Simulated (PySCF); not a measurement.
Gas-phase reaction: 4 SiH2Cl + SiCl4 → 3 SiH2Cl2 + 2 SiHCl

Method: PySCF energies (xtb for GFN2) plus ideal-gas RRHO corrections (1 bar). † marks an energy on the PBE0/def2-TZVP geometry and frequencies; other levels use their own. MP2 and CCSD(T) freeze the core. 6-31G* has spherical d functions here. Open shells (unrestricted): SiH2Cl (multiplicity 2); the rest are closed-shell singlets. GFN2 has no spin-polarisation term. SiH2Cl, SiHCl: computed as isolated molecules; such fragments, hydroxides, amides, oligomers or adducts are transient or little studied in the gas. MP2 isn't extrapolated to the basis-set limit; its ΔH°(298 K) is -230.7 kJ in def2-SVP and -250.1 kJ in def2-TZVPP. CCSD(T) isn't extrapolated to the basis-set limit; its ΔH°(298 K) is -262.0 kJ in def2-SVP and -275.2 kJ in def2-TZVPP. The harmonic model lacks anharmonicity and excited electronic states, which grow with temperature; levels with a mode under 35 cm⁻¹ are left out.

ΔH° and ΔS° at 298 K: CCSD(T)/def2-SVP† -262 kJ, -17 J/K; CCSD(T)/def2-TZVPP† -275 kJ, -17 J/K; GFN2-xTB -416 kJ, -23 J/K; HF/6-31G* -164 kJ, -15 J/K; MP2/def2-SVP† -231 kJ, -17 J/K.

With the heat capacities included, give log10 K (1 bar) at 800, 1400, 1600, 1800, 2000 K from CCSD(T)/def2-SVP†, CCSD(T)/def2-TZVPP†, GFN2-xTB, HF/6-31G*, MP2/def2-SVP†.


| T (K) | CCSD(T)/def2-SVP† | CCSD(T)/def2-TZVPP† | GFN2-xTB | HF/6-31G* | MP2/def2-SVP† |
|---|---|---|---|---|---|
| 800 | 16.1 | 16.9 | 25.8 | 9.7 | 14.0 |
| 1400 | 8.6 | 9.1 | 14.1 | 5.0 | 7.5 |
| 1600 | 7.4 | 7.8 | 12.1 | 4.2 | 6.4 |
| 1800 | 6.4 | 6.8 | 10.6 | 3.6 | 5.5 |
| 2000 | 5.7 | 6.0 | 9.4 | 3.1 | 4.8 |
